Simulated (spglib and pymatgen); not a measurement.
Total pair distribution g(r) of the ideal crystal, all pairs weighted alike, broadened by a Gaussian of σ = 0.08 Å:

```
r (Å) | g(r)
      3.2 |  0.00
      3.3 |  0.01
      3.4 | ## 0.61
      3.5 | ############### 5.91
      3.6 | ############################## 12.12
      3.7 | ############# 5.21
      3.8 | # 0.47
      3.9 |  0.01
      4.0 |  0.00
      4.1 |  0.00
      4.2 |  0.00
      4.3 |  0.00
      4.4 |  0.00
      4.5 |  0.00
      4.6 |  0.00
      4.7 |  0.00
      4.8 |  0.00
      4.9 |  0.19
      5.0 | #### 1.66
      5.1 | ####### 3.00
      5.2 | ### 1.14
      5.3 |  0.09
      5.4 |  0.00
      5.5 |  0.00
      5.6 |  0.00
      5.7 |  0.00
      5.8 |  0.00
      5.9 |  0.00
      6.0 |  0.12
```

Question: Which structure gives this pair distribution?
A) LaTl3, Pm-3m (No. 221), a = b = c = 4.8619 Å, α = β = γ = 90.00°
B) La3Tl5, Cmcm (No. 63), a = 10.8243 Å, b = 8.6237 Å, c = 10.5642 Å, α = β = γ = 90.00°
C) TlBr, Fm-3m (No. 225), a = b = c = 6.6841 Å, α = β = γ = 90.00°
D) La3Tl, Pm-3m (No. 221), a = b = c = 5.0904 Å, α = β = γ = 90.00°

Answer: D, La3Tl, Pm-3m (No. 221), a = b = c = 5.0904 Å, α = β = γ = 90.00°

Other candidates: LaTl3, DFT-relaxed, Materials Project mp-2001; TlBr, DFT-relaxed, Materials Project mp-568560; La3Tl5, DFT-relaxed, Materials Project mp-1106000.

Coordinates from mp-371 of the Materials Project (computed, not measured). Analysis: spglib and pymatgen, 0.01 Å.
